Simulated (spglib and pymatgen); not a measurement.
# ScPIr in P-62m

Space group P-62m (No. 189); a = b = 6.346 Å, c = 3.914 Å, α = β = 90.00°, γ = 120.00°

| atom | site | symmetry | x | y | z |
|---|---|---|---|---|---|
| Sc | 3g | m2m | 0.5805 | 0.5805 | 0.5000 |
| P | 2c | -6.. | 0.3333 | 0.6667 | 0.0000 |
| P | 1b | -62m | 0.0000 | 0.0000 | 0.5000 |
| Ir | 3f | m2m | 0.2497 | 0.2497 | 0.0000 |

**Question.** What layers does a cut along (110) meet, and what is the surface unit cell?

**Answer.** Surface mesh 3.914 Å × 10.992 Å, angle 90.0°, area 43.02 Å². The stacking repeats (up to a lateral shift) every 3.173 Å. Layers (atoms within 0.1 Å grouped), per mesh:

```json
[
 {"layer": "1", "height (Å)": "0.00", "atoms": "Sc2", "gap to next (Å)": "0.25"},
 {"layer": "2", "height (Å)": "0.25", "atoms": "Ir", "gap to next (Å)": "0.80"},
 {"layer": "3", "height (Å)": "1.05", "atoms": "Ir2", "gap to next (Å)": "0.79"},
 {"layer": "4", "height (Å)": "1.84", "atoms": "P3", "gap to next (Å)": "0.51"},
 {"layer": "5", "height (Å)": "2.35", "atoms": "Sc", "gap to next (Å)": "0.82"}
]
```

Coordinates from mp-1080665 of the Materials Project (computed, not measured). Worked out with spglib and pymatgen to 0.01 Å.
